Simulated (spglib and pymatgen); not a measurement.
## CsSO2F in Pnma

Space group Pnma (No. 62); a = 8.236 Å, b = 6.781 Å, c = 8.151 Å, α = 90.00°, β = 90.00°, γ = 90.00°

| atom | site | symmetry | x | y | z |
|---|---|---|---|---|---|
| Cs | 4c | .m. | 0.3550 | 0.2500 | 0.1164 |
| S | 4c | .m. | 0.0660 | 0.7500 | 0.1372 |
| O | 8d | 1 | 0.0965 | 0.5693 | 0.2345 |
| F | 4c | .m. | 0.2454 | 0.7500 | 0.0095 |

The cell is strained by +2 % along [100]; perpendicular directions and fractional coordinates are kept.

Question: Give the symmetry of the changed crystal and its independent sites.

Answer: Orthorhombic, point group mmm (order 8, from 8), Pearson symbol oP20. Geometry alone; nothing is said of energy. Sites in one of the equivalent settings:

Space group Pnma (No. 62); a = 8.401 Å, b = 6.781 Å, c = 8.151 Å, α = 90.00°, β = 90.00°, γ = 90.00°

| atom | site | symmetry | x | y | z |
|---|---|---|---|---|---|
| Cs | 4c | .m. | 0.3550 | 0.2500 | 0.1164 |
| S | 4c | .m. | 0.0660 | 0.7500 | 0.1372 |
| O | 8d | 1 | 0.0965 | 0.5693 | 0.2345 |
| F | 4c | .m. | 0.2454 | 0.7500 | 0.0095 |

Coordinates from mp-6368 of the Materials Project (computed, not measured). By spglib and pymatgen, symprec 0.01 Å.
